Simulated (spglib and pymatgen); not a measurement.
## CsAuBr₃ in I4/mmm

Space group I4/mmm (No. 139); a = b = 7.810 Å, c = 11.461 Å, α = β = γ = 90.00°

```json
[
 {"atom": "Cs", "site": "4d", "symmetry": "-4m2", "x": "0.0000", "y": "0.5000", "z": "0.2500"},
 {"atom": "Au", "site": "2a", "symmetry": "4/mmm", "x": "0.0000", "y": "0.0000", "z": "0.0000"},
 {"atom": "Au", "site": "2b", "symmetry": "4/mmm", "x": "0.0000", "y": "0.0000", "z": "0.5000"},
 {"atom": "Br", "site": "4e", "symmetry": "4mm", "x": "0.0000", "y": "0.0000", "z": "0.2869"},
 {"atom": "Br", "site": "8h", "symmetry": "m.2m", "x": "0.2254", "y": "0.2254", "z": "0.0000"}
]
```

In the conventional cell, repeated periodically, the Br atom at (0.0000, 0.0000, 0.2869) of the first cell is removed; no atom relaxes.

Question: Give the symmetry of the changed crystal and its independent sites.

Answer: Tetragonal, point group 4mm (order 8, from 16), Pearson symbol tP19. Geometry alone; nothing is said of energy. Sites in one of the equivalent settings:

Space group P4mm (No. 99); a = b = 7.8101 Å, c = 11.4612 Å, α = β = γ = 90.00°

```tsv
atom	site	symmetry	x	y	z
Cs	2c	2mm.	0.0000	0.5000	0.2500
Au	1a	4mm	0.0000	0.0000	0.0000
Au	1b	4mm	0.5000	0.5000	0.0000
Br	1b	4mm	0.5000	0.5000	0.2131
Br	4d	..m	0.2254	0.2254	0.0000
Cs	2c	2mm.	0.0000	0.5000	0.7500
Au	1b	4mm	0.5000	0.5000	0.5000
Au	1a	4mm	0.0000	0.0000	0.5000
Br	1b	4mm	0.5000	0.5000	0.7869
Br	1a	4mm	0.0000	0.0000	0.7131
Br	4d	..m	0.2746	0.2746	0.5000
```

The structure is the DFT-relaxed one (GGA, GGA+U or r2SCAN) of Materials Project entry mp-569548. By spglib and pymatgen, symprec 0.01 Å.
